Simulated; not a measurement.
Breaking a bond: NH, triplet.

UKS-PBE0 = unrestricted PBE0/cc-pVDZ; UKS-B3LYP = unnamed code with unrestricted B3LYP/cc-pVDZ; NEVPT2 = SC NEVPT2 on CASSCF(6,5)/cc-pVDZ, frozen core; UCCSD(T) = unnamed code with CCSD(T) on UHF/cc-pVDZ, frozen core; MRCISD+Q = FIC MRCISD+Q on CASSCF(6,5)/cc-pVDZ, frozen core run with an electronic-structure code; NEVPT4(SD) = FIC NEVPT4(SD) on CASSCF(6,5)/cc-pVDZ, frozen core; UCCSDT(Q) = CCSDT(Q) on UHF/cc-pVDZ, frozen core; FCI = full CI/cc-pVDZ, frozen core run with an electronic-structure code.

Cost and accuracy over the 21 points of the scan, with FCI as yardstick. Costs are rough ratios of core time on shared cores, each with its mean field (Kohn-Sham runs search longer for lower solutions than correlated ones do); the miss is the largest error against full CI of the curve after the mean shift, in mEh.

Which of them comes closest to FCI within 4 times the cost of the cheapest?

MRCISD+Q, 0.5 mEh off at most.

```csv
level,relative cost,largest error
UKS-PBE0,1,9.0
UKS-B3LYP,1,12.1
NEVPT2,1,1.4
UCCSD(T),1,2.1
MRCISD+Q,2,0.5
NEVPT4(SD),3,0.7
UCCSDT(Q),8,0.1
```

Costs within a factor of two of each other count as equal.

The unrestricted determinant behind UKS-PBE0, UKS-B3LYP is spin-contaminated at 1.72 to 4.10 Å (<S²> up to 3.0, against 2.00 for a pure triplet). The unrestricted determinant behind UCCSD(T), UCCSDT(Q) is spin-contaminated at 1.41 to 4.10 Å (<S²> up to 3.0, against 2.00 for a pure triplet).
